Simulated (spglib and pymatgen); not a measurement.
**ZrVFe: a form to analyse**

The cell below is in an arbitrary setting: basis, origin, orientation and order of atoms are not standard.

```
ZrVFe
1.0
   -3.73679     6.59929    -3.42028
   -0.78186    -8.49620     4.69708
   -2.77909    -7.29665     9.19361
Fe V Zr
4 4 4
Direct
  0.66805   0.59734   0.88030
  0.76141   0.10148   0.71616
  0.17219   0.60562   0.37616
  0.25469   0.10148   0.71616
  0.84337   0.60322   0.54974
  0.33917   0.10148   0.54728
  0.34163   0.59974   0.05148
  0.16814   0.10148   0.87625
  0.86016   0.10148   0.38390
  0.03893   0.10148   0.05043
  0.64571   0.10148   0.05043
  0.49142   0.10148   0.38390
```

Problem. Find the space group, the conventional cell and the occupied Wyckoff positions.

Solution. Orthorhombic, point group mm2, Pearson symbol oS24; the primitive cell holds 12 atoms. Sites, in one of the equivalent choices of origin:

Space group Amm2 (No. 38); a = 8.319 Å, b = 5.130 Å, c = 8.734 Å, α = β = γ = 90.00°

```
atom  site  symmetry       x       y       z
----  ----  --------  ------  ------  ------
Zr      4c       .m.  0.1844  0.0000  0.6687
Zr      4c       .m.  0.3034  0.0000  0.3352
V       2a       mm2  0.0000  0.0000  0.1611
V       4e       m..  0.5000  0.2509  0.0854
V       2b       mm2  0.5000  0.5000  0.3321
Fe      4c       .m.  0.2466  0.0000  0.0010
Fe      4d       m..  0.0000  0.2479  0.4130
```

Coordinates from mp-1215241 of the Materials Project (computed, not measured). Worked out with spglib and pymatgen to 0.01 Å.
